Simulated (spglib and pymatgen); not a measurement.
An unreduced description of a crystal follows.

```xyz
4
Lattice="-2.7825 -3.6740 -6.4825 -1.0653 0.3511 -7.8743 2.8110 -3.5418 0.8008" Properties=species:S:1:pos:R:3 pbc="T T T"
La    -2.4928    -3.9297    -7.0607
La     0.3040    -3.8636    -3.4190
Te    -0.2215    -5.4920    -8.7766
Te    -0.2358    -1.8841    -5.9358
```

Find the space group, the conventional cell and the occupied Wyckoff positions.

Cubic, point group m-3m, Pearson symbol cF8, rock salt structure; the primitive cell holds 2 atoms. Sites, in one of the equivalent choices of origin:

Space group Fm-3m (No. 225); a = b = c = 6.494 Å, α = β = γ = 90.00°

| atom | site | symmetry | x | y | z |
|---|---|---|---|---|---|
| La | 4a | m-3m | 0.0000 | 0.0000 | 0.0000 |
| Te | 4b | m-3m | 0.5000 | 0.5000 | 0.5000 |

Structure: Materials Project mp-1560, relaxed with DFT. By spglib and pymatgen, symprec 0.01 Å.
